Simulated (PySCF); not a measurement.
Gas-phase reaction: 2 Al₂H₆ + 6 NH₂ ⇌ 4 AlH₃.NH₃ + N₂

Energies from PySCF, thermal terms from the rigid-rotor harmonic-oscillator model, ideal gas at 1 bar. † marks an energy on the PBE0/def2-TZVP geometry and frequencies. CCSD(T) freezes the core. Open shells (unrestricted): NH₂ (multiplicity 2); the rest are closed-shell singlets. B3LYP is the form with VWN-RPA correlation. Adducts (AlH₃.NH₃) have no counterpoise correction, and HF, PBE, BLYP, B3LYP and PBE0 lack dispersion. Al₂H₆, AlH₃.NH₃: computed as isolated molecules; such fragments, hydroxides, amides, oligomers or adducts are transient or little studied in the gas. CCSD(T) isn't extrapolated to the basis-set limit.

PBE0/def2-SVP† gives ΔH°(298 K) = -1478 kJ.

Task: What do CCSD(T)/def2-SVP†, B3LYP/def2-TZVP†, PBE/def2-TZVP† give?

Result: CCSD(T)/def2-SVP†: -1492 kJ; B3LYP/def2-TZVP†: -1383 kJ; PBE/def2-TZVP†: -1430 kJ. For scale, ΔH°(298 K) is -1478 kJ at this level, -1477 kJ at ωB97M-V/def2-TZVP†, and runs from -1692 to -1030 kJ over the 19 levels computed.
